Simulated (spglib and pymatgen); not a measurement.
This cell was written in a non-standard basis with a shifted origin.

```cif
data_C3B2Tb2
_chemical_formula_sum 'B2 C3 Tb2'
_space_group_name_H-M_alt 'P 1'
_space_group_IT_number 1
_cell_length_a 7.79561
_cell_length_b 3.70541
_cell_length_c 13.29174
_cell_angle_alpha 90.000
_cell_angle_beta 148.486
_cell_angle_gamma 118.380
loop_
_space_group_symop_operation_xyz
  'x, y, z'
loop_
_atom_site_label
_atom_site_type_symbol
_atom_site_fract_x
_atom_site_fract_y
_atom_site_fract_z
_atom_site_occupancy
B1 B 0.12003 0.67810 0.31714 1
B2 B 0.12003 0.67810 0.88356 1
C1 C 0.12003 0.67810 0.10035 1
C2 C 0.12003 0.67810 0.99976 1
C3 C 0.12003 0.67810 0.20094 1
Tb1 Tb 0.12003 0.17810 0.73737 1
Tb2 Tb 0.12003 0.17810 0.46333 1
```

Question: What is the symmetry of this crystal? Give space group, standard cell and sites.

Answer: Orthorhombic, point group mmm, Pearson symbol oS14; the primitive cell holds 7 atoms. Sites, in one of the equivalent choices of origin:

Space group Cmmm (No. 65); a = 3.3905 Å, b = 13.2917 Å, c = 3.7054 Å, α = β = γ = 90.00°

```tsv
atom	site	symmetry	x	y	z
Tb	4i	m2m	0.0000	0.1370	0.0000
B	4j	m2m	0.5000	0.2168	0.5000
C	4j	m2m	0.5000	0.1006	0.5000
C	2c	mmm	0.0000	0.5000	0.5000
```

Coordinates from mp-568624 of the Materials Project (computed, not measured). Analysis: spglib and pymatgen, 0.01 Å.
